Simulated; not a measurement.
# TlRhS2: relaxing a made-up structure

Starting from a made-up structure for TlRhS2, the aim is the relaxed cell, its shortest contacts and, where a second run follows, its electronic structure.

Method: DFT, PBE, plane-wave PAW, files of the set soft_1, scalar-relativistic, no spin, cell and ions relaxed at zero pressure; PAW set soft_1.

### Step 1. The starting structure

Symmetry: P3m1, No. 156, trigonal system. Conventional cell: a = 4.076 Å, b = 4.076 Å, c = 6.837 Å, α = 90.00°, β = 90.00°, γ = 120.00°. Nearest to Tl lie 6 S at 2.61 to 3.25 Å. Nearest to Rh lie 4 S at 2.31 to 2.62 Å. Nearest to S lie 3 Rh at 2.62 Å and 3 Tl at 3.25 Å. Nearest to S lie 1 Rh at 2.31 Å and 3 Tl at 2.61 Å. Farther neighbours and most contacts between anions are not listed.

### Step 2. Relaxing cell and atoms

The guessed cell has no reason to be at equilibrium. It is relaxed with the atoms, within the space group of the guess.

File input.yaml:

```yaml
crystal:
  lattice:
    - [4.076, 0.0, 0.0]
    - [-2.038, 3.529919546, 0.0]
    - [0.0, 0.0, 6.837]
  atoms:
    - { symbol: Tl, position: [0.0, 0.0, 0.8262] }
    - { symbol: Rh, position: [0.333333333, 0.666666667, 0.3306] }
    - { symbol: S, position: [0.666666667, 0.333333333, 0.4985] }
    - { symbol: S, position: [0.333333333, 0.666666667, 0.9921] }
kpoints:
  mp_grid: { grid: [8, 8, 4] }
scf:
  occupations: { method: fermi_dirac, width: 0.05 }
hamiltonian:
  xc: pbe
  pseudopotentials: { kind: paw, paw: { folder: soft_1 } }
relax:
  f_tol: 0.015
  max_steps: 70
  cell: {}
output:
  forces: true
  stress: true
```

Command:

```
> dft run input.yaml --threads 4 --pin off --max-ram 8192MiB --backend cpu --events-out ev --progress --plain --runs-dir out
```

Numbers of over 12 decimals in the logs are rounded to 6 here.

The log of the run:

```text
Engine: dft, aarch64-unknown-linux-gnu
Pseudopotentials: kind: paw
Pseudopotential: Tl, paw, valence charge 13, recommended cutoff 420 eV (normal), soft_1/Tl.paw
Pseudopotential: Rh, paw, valence charge 17, recommended cutoff 420 eV (normal), soft_1/Rh.paw
Pseudopotential: S, paw, valence charge 6, recommended cutoff 420 eV (normal), soft_1/S.paw
Functional definition: PBE
  parameter kappa = 0.804
  parameter beta = 0.066725
  exchange = pbe_x(kappa = kappa, mu = beta*pi^2/3)
  correlation = pbe_c(beta = beta)
Crystal: 4 atoms, lattice volume = 98.370 Å³
Basis set: ecut = 420 eV, 1943 PW (Γ), exchange–correlation on 60×60×96 points (8 copies of the dense FFT grid, shifted against one another)
Bands: 26, of which v1, the nominal top of the filled ones, is band 21 counted from 1 (20 counted from 0)
Symmetry: 6 space group operations
Space group: P3m1 (ITA 156), of the structure as read, at distance tolerance 4.6e-5 Å
k-points: 35 of 256 (time reversal used)
Non-local potential: Tl, projectors of the file, l = 0: 2, l = 1: 2, l = 2: 2, l = 3: 1
Non-local potential: Rh, projectors of the file, l = 0: 3, l = 1: 2, l = 2: 2, l = 3: 1
Non-local potential: S, projectors of the file, l = 0: 2, l = 1: 2, l = 2: 1
PAW form: soft (Blöchl's): semilocal exchange-correlation on the pseudo side does not see the compensation charge
PAW one-centre angular grid: Tl, 590 points (default); XC on 64 Gauss nodes
PAW one-centre angular grid: Rh, 590 points (default); XC on 64 Gauss nodes
PAW one-centre angular grid: S, 110 points (default); XC on 64 Gauss nodes
Initial density: superposition of atomic densities (chi_scale 0.1, normalization cell, long waves kept (reshape's long-wave potential 0.16 eV rms))
Initial wavefunctions: pseudopotential atomic-orbital guess
Functional: x = pbe(κ = 0.804, μ = 0.219515), c = pbe(β = 0.066725)
SCF iter   1: F=—  HF=-19655.982162 eV  |F-HF|=—  |Δ(HF+E_count)|=         —  Δρ=1.09e-1  dr2=3.06e1  ethr=3.10e-3  ⟨swp⟩=7.3  Hψ=4472  notcnv=0
preconditioner: auto → Kerker (q_TF=auto, 2.367 Å⁻¹)  [metal: Δε(μ)=0.031 eV  Ē_g=9.964 eV  σ=0.050 eV  W_gap=0.15  n_scr=22 (ndim 8)  ℏωp=21.8 eV  f_vac=0.002  D(μ)=3.52/eV (n_scr^D=22)]
SCF iter   2: F=—  HF=-19653.450764 eV  |F-HF|=—  |Δ(HF+E_count)|=    2.53e0  Δρ=4.41e-2  dr2=6.71e0  ethr=3.10e-3  ⟨swp⟩=3.8  Hψ=2242  notcnv=0
SCF iter   3: F=—  HF=-19652.822912 eV  |F-HF|=—  |Δ(HF+E_count)|=   6.28e-1  Δρ=1.05e-2  dr2=2.13e-1  ethr=3.10e-3  ⟨swp⟩=3.0  Hψ=1465  notcnv=0
SCF iter   4: F=—  HF=-19652.774743 eV  |F-HF|=—  |Δ(HF+E_count)|=   4.82e-2  Δρ=5.47e-3  dr2=1.13e-1  ethr=5.06e-4  ⟨swp⟩=3.3  Hψ=1932  notcnv=0
SCF iter   5: F=—  HF=-19652.760847 eV  |F-HF|=—  |Δ(HF+E_count)|=   1.39e-2  Δρ=1.61e-3  dr2=1.10e-2  ethr=2.69e-4  ⟨swp⟩=2.3  Hψ=1054  notcnv=0
SCF iter   6: F=—  HF=-19652.760586 eV  |F-HF|=—  |Δ(HF+E_count)|=   2.61e-4  Δρ=9.43e-4  dr2=1.38e-3  ethr=2.61e-5  ⟨swp⟩=2.1  Hψ=1176  notcnv=0
SCF iter   7: F=—  HF=-19652.760870 eV  |F-HF|=—  |Δ(HF+E_count)|=   2.84e-4  Δρ=3.26e-4  dr2=2.12e-4  ethr=3.28e-6  ⟨swp⟩=2.3  Hψ=1248  notcnv=0
SCF iter   8: F=—  HF=-19652.760950 eV  |F-HF|=—  |Δ(HF+E_count)|=   7.99e-5  Δρ=9.50e-5  dr2=2.05e-5  ethr=5.04e-7  ⟨swp⟩=2.1  Hψ=1263  notcnv=0
SCF iter   9: F=—  HF=-19652.760967 eV  |F-HF|=—  |Δ(HF+E_count)|=   1.77e-5  Δρ=4.11e-5  dr2=4.14e-6  ethr=4.88e-8  ⟨swp⟩=2.0  Hψ=1292  notcnv=0
SCF iter  10: F=—  HF=-19652.760968 eV  |F-HF|=—  |Δ(HF+E_count)|=   2.01e-7  Δρ=1.02e-5  dr2=3.16e-7  ethr=9.85e-9  ⟨swp⟩=2.3  Hψ=1419  notcnv=0
SCF iter  11: F=-19652.760968 eV  HF=-19652.760968 eV  |F-HF|=2.80e-10  |Δ(HF+E_count)|=   7.48e-8  Δρ=3.98e-6  dr2=4.46e-8  ethr=2.38e-10  ⟨swp⟩=5.0  Hψ=3294  notcnv=0
SCF 1 converged in 11 iterations: F = -19652.760968 eV  dr2 = 4.46e-8
  greatest PAW one-centre occupation: 1.000 electrons in one spin orbital (limit 2), on the Rh atom at site 1 (counted from 0), in its partial waves of l = 0
relax step   1: F+E_penalty+E_count = -19652.76096775 eV  Δ(F+E_penalty+E_count) = +0.000e0 eV  max|allowed force component| = 2.075e0 eV/Å  Δτ_max = 0.0000 Å  P = -4.559 GPa  Ω = 98.370 Å³  (11 SCF iters, dr2 threshold 1.00e-7 eV, accepted)
Crystal: 4 atoms, lattice volume = 94.668 Å³
Basis set: ecut = 420 eV, 1859 PW (Γ), exchange–correlation on 60×60×96 points (8 copies of the dense FFT grid, shifted against one another)
Initial density: handed on by an earlier stage of this run
Initial wavefunctions: those handed on with the density
iter 1 solved again at ethr=2.74e-3 eV; its pass at ethr=3.10e-3 eV (dr2=1.15e0 eV) is discarded
SCF iter   1: F=—  HF=-19653.812528 eV  |F-HF|=—  |Δ(HF+E_count)|=         —  Δρ=2.64e-2  dr2=1.17e0  ethr=2.74e-3  ⟨swp⟩=1.0  Hψ=5145  notcnv=0
preconditioner: auto → LDOS  [metal: Δε(μ)=0.011 eV  Ē_g=9.555 eV  σ=0.050 eV  W_gap=0.05  n_scr=22 (ndim 8)  ℏωp=22.3 eV  f_vac=0.018  D(μ)=4.12/eV (n_scr^D=36)  β→1.0]
SCF iter   2: F=—  HF=-19653.702120 eV  |F-HF|=—  |Δ(HF+E_count)|=   1.10e-1  Δρ=1.18e-2  dr2=1.06e-1  ethr=2.74e-3  ⟨swp⟩=3.1  Hψ=1525  notcnv=0
SCF iter   3: F=—  HF=-19653.691798 eV  |F-HF|=—  |Δ(HF+E_count)|=   1.03e-2  Δρ=7.84e-3  dr2=7.89e-2  ethr=2.53e-4  ⟨swp⟩=2.9  Hψ=2149  notcnv=0
SCF iter   4: F=—  HF=-19653.676851 eV  |F-HF|=—  |Δ(HF+E_count)|=   1.49e-2  Δρ=1.46e-3  dr2=3.60e-3  ethr=1.88e-4  ⟨swp⟩=2.2  Hψ=1567  notcnv=0
SCF iter   5: F=—  HF=-19653.676676 eV  |F-HF|=—  |Δ(HF+E_count)|=   1.75e-4  Δρ=4.77e-4  dr2=2.77e-4  ethr=8.57e-6  ⟨swp⟩=2.8  Hψ=1474  notcnv=0
SCF iter   6: F=—  HF=-19653.676623 eV  |F-HF|=—  |Δ(HF+E_count)|=   5.28e-5  Δρ=1.30e-4  dr2=1.88e-5  ethr=6.59e-7  ⟨swp⟩=2.5  Hψ=1549  notcnv=0
SCF iter   7: F=—  HF=-19653.676624 eV  |F-HF|=—  |Δ(HF+E_count)|=   6.28e-7  Δρ=3.67e-5  dr2=1.60e-6  ethr=4.48e-8  ⟨swp⟩=2.3  Hψ=1484  notcnv=0
SCF iter   8: F=-19653.676624 eV  HF=-19653.676624 eV  |F-HF|=7.06e-8  |Δ(HF+E_count)|=   1.91e-7  Δρ=9.40e-6  dr2=1.26e-7  ethr=9.52e-10  ⟨swp⟩=5.0  Hψ=3400  notcnv=0
SCF 2 converged in 8 iterations: F = -19653.676624 eV  dr2 = 1.26e-7
relax step   2: F+E_penalty+E_count = -19653.67662365 eV  Δ(F+E_penalty+E_count) = -9.157e-1 eV  max|allowed force component| = 1.106e0 eV/Å  Δτ_max = 0.1950 Å  P = -3.421 GPa  Ω = 94.668 Å³  energy of the carried Pulay correction = +5.837e-4 eV  (8 SCF iters, dr2 threshold 4.00e-7 eV, accepted)
Crystal: 4 atoms, lattice volume = 90.567 Å³
Basis set: ecut = 420 eV, 1775 PW (Γ), exchange–correlation on 60×60×96 points (8 copies of the dense FFT grid, shifted against one another)
iter 1 solved again at ethr=1.84e-3 eV; its pass at ethr=3.10e-3 eV (dr2=7.73e-1 eV) is discarded
[...]
SCF iter   6: F=—  HF=-19653.976191 eV  |F-HF|=—  |Δ(HF+E_count)|=   3.66e-5  Δρ=8.65e-5  dr2=1.23e-5  ethr=2.82e-7  ⟨swp⟩=2.4  Hψ=1438  notcnv=0
SCF iter   7: F=—  HF=-19653.976197 eV  |F-HF|=—  |Δ(HF+E_count)|=   6.02e-6  Δρ=2.83e-5  dr2=1.26e-6  ethr=2.92e-8  ⟨swp⟩=2.0  Hψ=1254  notcnv=0
SCF iter   8: F=-19653.976198 eV  HF=-19653.976198 eV  |F-HF|=5.77e-8  |Δ(HF+E_count)|=   5.56e-7  Δρ=1.05e-5  dr2=1.47e-7  ethr=9.52e-10  ⟨swp⟩=5.0  Hψ=3419  notcnv=0
SCF 3 converged in 8 iterations: F = -19653.976198 eV  dr2 = 1.47e-7
relax step   3: F+E_penalty+E_count = -19653.97619764 eV  Δ(F+E_penalty+E_count) = -2.996e-1 eV  max|allowed force component| = 8.299e-2 eV/Å  Δτ_max = 0.1948 Å  P = +1.145 GPa  Ω = 90.567 Å³  energy of the carried Pulay correction = +1.257e-3 eV  (8 SCF iters, dr2 threshold 4.00e-7 eV, accepted)
[... from here on, the SCF cycles and remarks between the steps are left out ...]
relax step   4: F+E_penalty+E_count = -19654.02053442 eV  Δ(F+E_penalty+E_count) = -4.434e-2 eV  max|allowed force component| = 1.863e-1 eV/Å  Δτ_max = 0.0415 Å  P = +0.180 GPa  Ω = 92.890 Å³  energy of the carried Pulay correction = +8.721e-4 eV  (7 SCF iters, dr2 threshold 4.00e-7 eV, accepted)
relax step   5: F+E_penalty+E_count = -19654.06977713 eV  Δ(F+E_penalty+E_count) = -4.924e-2 eV  max|allowed force component| = 2.299e-1 eV/Å  Δτ_max = 0.0673 Å  P = -0.223 GPa  Ω = 94.447 Å³  energy of the carried Pulay correction = +6.193e-4 eV  (7 SCF iters, dr2 threshold 4.00e-7 eV, accepted)
relax step   6: F+E_penalty+E_count = -19654.08356187 eV  Δ(F+E_penalty+E_count) = -1.378e-2 eV  max|allowed force component| = 1.226e-1 eV/Å  Δτ_max = 0.0734 Å  P = +0.099 GPa  Ω = 95.382 Å³  energy of the carried Pulay correction = +4.694e-4 eV  (8 SCF iters, dr2 threshold 4.00e-7 eV, accepted)
relax step   7: F+E_penalty+E_count = -19654.08606311 eV  Δ(F+E_penalty+E_count) = -2.501e-3 eV  max|allowed force component| = 2.232e-2 eV/Å  Δτ_max = 0.0134 Å  P = -0.073 GPa  Ω = 95.722 Å³  energy of the carried Pulay correction = +4.153e-4 eV  (6 SCF iters, dr2 threshold 4.00e-7 eV, accepted)
relax step   8: F+E_penalty+E_count = -19654.08627548 eV  Δ(F+E_penalty+E_count) = -2.124e-4 eV  max|allowed force component| = 7.758e-3 eV/Å  Δτ_max = 0.0081 Å  P = +0.004 GPa  Ω = 95.400 Å³  energy of the carried Pulay correction = +4.665e-4 eV  (7 SCF iters, dr2 threshold 3.21e-8 eV, accepted)
relax step   9: F+E_penalty+E_count = -19654.08911335 eV  Δ(F+E_penalty+E_count) = -2.838e-3 eV  max|allowed force component| = 7.745e-3 eV/Å  Δτ_max = 0.0000 Å  P = +0.067 GPa  Ω = 95.400 Å³  stress off target by 1.60e-1 GPa  SCF on the basis re-selected at this cell (its energy is not comparable with the rows above)  (9 SCF iters)
relax step  10: F+E_penalty+E_count = -19654.08944308 eV  Δ(F+E_penalty+E_count) = -3.297e-4 eV  max|allowed force component| = 1.619e-2 eV/Å  Δτ_max = 0.0117 Å  P = -0.041 GPa  Ω = 95.981 Å³  energy of the carried Pulay correction = -1.283e-4 eV  (6 SCF iters, dr2 threshold 6.37e-8 eV, accepted)
relax step  11: F+E_penalty+E_count = -19654.08936757 eV  Δ(F+E_penalty+E_count) = +7.551e-5 eV  max|allowed force component| = 5.351e-2 eV/Å  Δτ_max = 0.0071 Å  P = +0.085 GPa  Ω = 96.045 Å³  energy of the carried Pulay correction = -1.423e-4 eV  (6 SCF iters, dr2 threshold 1.64e-8 eV, rejected (line search))
relax step  12: F+E_penalty+E_count = -19654.08948378 eV  Δ(F+E_penalty+E_count) = -4.070e-5 eV  max|allowed force component| = 2.081e-3 eV/Å  Δτ_max = 0.0030 Å  P = +0.001 GPa  Ω = 96.008 Å³  energy of the carried Pulay correction = -1.342e-4 eV  (9 SCF iters, accepted)
iter 1 solved again at ethr=7.80e-7 eV; its pass at ethr=3.10e-3 eV (dr2=3.27e-4 eV) is discarded
SCF iter   1: F=—  HF=-19654.087863 eV  |F-HF|=—  |Δ(HF+E_count)|=         —  Δρ=2.97e-4  dr2=1.97e-6  ethr=7.80e-7  ⟨swp⟩=3.7  Hψ=6982  notcnv=0
preconditioner: auto → Kerker (q_TF=auto, 2.377 Å⁻¹)  [metal: Δε(μ)=0.039 eV  Ē_g=9.600 eV  σ=0.050 eV  W_gap=0.18  n_scr=22 (ndim 8)  ℏωp=22.1 eV  f_vac=0.006  D(μ)=1.61/eV (n_scr^D=4)]
SCF iter   2: F=—  HF=-19654.089190 eV  |F-HF|=—  |Δ(HF+E_count)|=   1.33e-3  Δρ=1.50e-4  dr2=4.63e-7  ethr=4.69e-9  ⟨swp⟩=2.7  Hψ=1528  notcnv=0
SCF iter   3: F=—  HF=-19654.089627 eV  |F-HF|=—  |Δ(HF+E_count)|=   4.37e-4  Δρ=1.11e-5  dr2=1.15e-8  ethr=1.10e-9  ⟨swp⟩=2.0  Hψ=1342  notcnv=0
SCF iter   4: F=—  HF=-19654.089629 eV  |F-HF|=—  |Δ(HF+E_count)|=   2.19e-6  Δρ=1.29e-6  dr2=1.43e-9  ethr=2.74e-11  ⟨swp⟩=2.0  Hψ=1273  notcnv=0
SCF iter   5: F=—  HF=-19654.089629 eV  |F-HF|=—  |Δ(HF+E_count)|=   1.69e-8  Δρ=4.16e-7  dr2=5.28e-10  ethr=3.41e-12  ⟨swp⟩=2.4  Hψ=1427  notcnv=0
SCF iter   6: F=—  HF=-19654.089629 eV  |F-HF|=—  |Δ(HF+E_count)|=  1.78e-10  Δρ=2.04e-7  dr2=1.05e-10  ethr=1.26e-12  ⟨swp⟩=2.4  Hψ=1322  notcnv=0
SCF iter   7: F=-19654.089629 eV  HF=-19654.089629 eV  |F-HF|=3.64e-12  |Δ(HF+E_count)|=  1.82e-11  Δρ=5.74e-8  dr2=8.92e-12  ethr=1.00e-12  ⟨swp⟩=5.0  Hψ=3352  notcnv=0
SCF 13 converged in 7 iterations: F = -19654.089629 eV  dr2 = 8.92e-12
relax step  13: F+E_penalty+E_count = -19654.08962924 eV  Δ(F+E_penalty+E_count) = -1.455e-4 eV  max|allowed force component| = 2.082e-3 eV/Å  Δτ_max = 0.0000 Å  P = +0.001 GPa  Ω = 96.008 Å³  stress off target by 2.17e-2 GPa  SCF on the basis re-selected at this cell (its energy is not comparable with the rows above)  (7 SCF iters)
basis re-selected at this cell: Δ(F+E_penalty+E_count) = -1.455e-4 eV, ΔP = +0.000 GPa vs the last step (what re-selecting the basis moved, of the pressure what is left beyond the Pulay correction that the steps carried, after the strain that the cell walked since its last selection, with what the two solves' SCF thresholds leave and, on support functions, any second-order correction that the steps lacked; it is no m [...]
SCF converged after 7 iterations
Free energy (F): -19654.089629 eV
Harris-Foulkes:  -19654.089629 eV  (|F-HF|=3.64e-12)
Internal energy: -19654.075810 eV  (E = F + TS)
E sigma→0 (E₀):  -19654.082719 eV
Entropy (-TS):   -0.013820 eV (-3.455 meV/atom)
Fermi energy:    7.948018 eV
--- Per-component energies (eV) ---
  E_band       = -326.019026
  E_kinetic    = 1012.605199
  E_local      = -4150.022511  (includes V_loc(G=0)·N_el)
  E_nonlocal   = 684.044396
  E_hartree    = 1607.485500
  E_xc         = -563.187915
  E_vxc        = -538.639892  (∫ρ·V_xc dr)
  E_paw        = -15006.241354  (= ΣΔE_a)
  E_vpaw       = -548.977322  (= ΣTr[D̂ρ^β])
  E_aug_tail   = 0.000007  (compensation charges beyond the density's cutoff)
  E_ewald      = -3238.759132
  E_smearing   = -0.013820  (= −TS)
  E_closure    = -0.000000  (closes the sum)
  Σ components = -19654.089629   (vs F -19654.089629, Δ=0.00e0)
--- Forces (eV/Å), atoms counted from 1 ---
  atom   1  Tl     0.00000000     0.00000000     0.00208140
  atom   2  Rh     0.00000000     0.00000000    -0.00013617
  atom   3  S      0.00000000     0.00000000    -0.00061646
  atom   4  S      0.00000000     0.00000000    -0.00133126
  max |Σ_I F_I| component: 2.50e-6 eV/Å
--- Stress (GPa, compression-positive) ---
       -0.008903       0.000000       0.000000
        0.000000      -0.008903      -0.000000
        0.000000      -0.000000       0.021679
  P = ⅓ Tr σ = 0.0013 GPa (0.013 kbar)
--- Relaxed structure (11 steps of the walk, 10 accepted, 2 SCFs on fresh bases) ---
  F+E_penalty+E_count = -19654.08962924 eV   max|allowed force component| = 2.082e-3 eV/Å   (the final SCF, on the basis selected at the relaxed cell)
  cell:  # Å, volume = 96.0077 Å³
    - [3.773765, 0, 3.366198401750375e-17]
    - [-1.886883, 3.268177, -1.683099200875187e-17]
    - [5.646393148233086e-17, 0, 7.784407]
  atoms:
    - { symbol: Tl, position: [-2.743621440173028e-17, -9.251858542851207e-18, 0.827685] }
    - { symbol: Rh, position: [0.333333, 0.666667, 0.338806] }
    - { symbol: S, position: [0.666667, 0.333333, 0.428622] }
    - { symbol: S, position: [0.333333, 0.666667, 1.052287] }
```

Run time: 21 s. Hardware: 4 threads of Arm Neoverse V2, shared host; peak memory 0.45 GiB; 79 s of CPU time.

Relaxation path:

```
step  energy less that of the first step (eV)  largest force component (eV/Å)  pressure (GPa)  volume (Å³)
   1                                   0.0000                          2.0753           -4.56        98.37
   2                                  -0.9157                          1.1061           -3.42        94.67
   3                                  -1.2152                          0.0830            1.14        90.57
   4                                  -1.2596                          0.1863            0.18        92.89
   5                                  -1.3088                          0.2299           -0.22        94.45
   6                                  -1.3226                          0.1226            0.10        95.38
   7                                  -1.3251                          0.0223           -0.07        95.72
   8                                  -1.3253                          0.0078            0.00        95.40
  9*                                  -1.3281                          0.0077            0.07        95.40
  10                                  -1.3285                          0.0162           -0.04        95.98
  11                                  -1.3284                          0.0535            0.09        96.04
  12                                  -1.3285                          0.0021            0.00        96.01
 13*                                  -1.3287                          0.0021            0.00        96.01
```

Relaxation steps marked * repeat the geometry before them on a plane-wave basis chosen anew for their cell, so energy and pressure can jump there. Relaxation step 11 was tried and not accepted.

Forces are held to the 6 operations that the run works with; a distortion that breaks them can't arise in this run.

```
     cell as run  before  after   change
           a (Å)   4.076  3.774   -7.4 %
           b (Å)   4.076  3.774   -7.4 %
           c (Å)   6.837  7.784  +13.9 %
volume (Å³/atom)   24.59  24.00   -2.4 %
```

The atoms that moved most (Å, as changes of fractional coordinates times the final cell):

```
atom     dx     dy      dz  length
  S3  0.000  0.000  -0.544   0.544
  S4  0.000  0.000   0.469   0.469
 Rh2  0.000  0.000   0.064   0.064
 Tl1  0.000  0.000   0.012   0.012
```

Final coordinates:

```
Tl Rh S
1.0
     3.77377    0.00000    0.00000
    -1.88688    3.26818    0.00000
     0.00000    0.00000    7.78441
Tl Rh S
1 1 2
Direct
  0.00000 0.00000 0.82769
  0.33333 0.66667 0.33881
  0.66667 0.33333 0.42862
  0.33333 0.66667 0.05229
```

Numbers from this step:

```yaml
free_energy: -19654.0896 eV
energy_at_zero_smearing: -19654.0827 eV
smearing_term_ts: 0.01382 eV
fermi_energy: 7.948 eV
electrons: 42
symmetry_operations: 6
pressure: 0.001291 GPa
```

Shortest distances by pair of elements, guess and relaxed (not always the same contact):

```
 pair  guess (Å)  relaxed (Å)
 Rh–S      2.314        2.230
 S–Tl      2.612        2.794
  S–S      4.076        3.651
Tl–Tl      4.076        3.774
Rh–Rh      4.076        3.774
```

The relaxation ends with a largest force component of 0.0021 eV/Å and a pressure of 0.00 GPa.

### Step 3. What came out

| Property | Result |
| --- | --- |
| space group, relaxed | P3m1 |
| conventional cell | a = 3.774, b = 3.774, c = 7.784 Å; α = 90.0°, β = 90.0°, γ = 120.0° |
| volume per atom | 24.00 Å³ (guess 24.59) |

**Reading.** TlRhS2 relaxes to P3m1 with a = 3.774, b = 3.774 and c = 7.784 Å. The guessed volume was 2 % too large. The space group P3m1 was held in the relaxation, so the end point is a stationary structure within it and may be a saddle against distortions or other arrangements. Mesh and cutoff weren't tested. A vector of the cell changed its length by 14 %, more than the volume shows. Spin-orbit coupling is left out, which can matter for elements this heavy. No dispersion term is used, so weakly bound directions may come out too long. The runs have no spin, and magnetism wasn't tested. Nothing here tests whether the compound is stable against decomposition.

[Logs are printed without paths, hosts, clocks, repeated set-up lines and the standing remarks that a program may print on its own settings, such as how far it seeks lower states.]

[Hosts, paths, dates, database ids (printed as entryN), source tags and the programs' standing remarks are cut or masked in the printed files.]
